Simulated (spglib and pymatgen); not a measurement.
```
Ce2Fe12P7
1.0
    8.98664     0.00000     0.00000
   -4.49332     7.78266     0.00000
    0.00000     0.00000     3.73569
Ce Fe P
2 12 7
Cartesian
  0.00000   0.00000   0.00000
  0.00000   5.18844   1.86784
 -0.97280   3.06559   0.00000
 -1.35204   7.09234   0.00000
  2.32484   5.40739   0.00000
  4.61734   4.75209   0.00000
  6.30008   1.40788   0.00000
  2.56254   1.62268   0.00000
 -3.01682   5.95373   1.86784
  2.17117   7.41843   1.86784
  0.84564   2.19315   1.86784
  5.96578   3.35199   1.86784
  4.41334   0.94015   1.86784
  3.10084   3.49052   1.86784
 -2.18465   5.00269   0.00000
  0.93147   7.17328   0.00000
  1.25319   3.38935   0.00000
  3.66116   5.72181   1.86784
  7.61797   1.75110   1.86784
  2.20083   0.30975   1.86784
  4.49332   2.59422   0.00000
```

Find the space group, the conventional cell and the occupied Wyckoff positions.

Hexagonal, point group -6, Pearson symbol hP21; the primitive cell holds 21 atoms. Sites, in one of the equivalent choices of origin:

Space group P-6 (No. 174); a = b = 8.9866 Å, c = 3.7357 Å, α = β = 90.00°, γ = 120.00°

| atom | site | symmetry | x | y | z |
|---|---|---|---|---|---|
| Ce | 1a | -6.. | 0.0000 | 0.0000 | 0.0000 |
| Ce | 1d | -6.. | 0.3333 | 0.6667 | 0.5000 |
| Fe | 3j | m.. | 0.0887 | 0.3939 | 0.0000 |
| Fe | 3j | m.. | 0.3894 | 0.2085 | 0.0000 |
| Fe | 3k | m.. | 0.2350 | 0.2818 | 0.5000 |
| Fe | 3k | m.. | 0.5515 | 0.1208 | 0.5000 |
| P | 3j | m.. | 0.0783 | 0.6428 | 0.0000 |
| P | 3k | m.. | 0.2648 | 0.0398 | 0.5000 |
| P | 1e | -6.. | 0.6667 | 0.3333 | 0.0000 |

Coordinates from mp-541196 of the Materials Project (computed, not measured). Worked out with spglib and pymatgen to 0.01 Å.
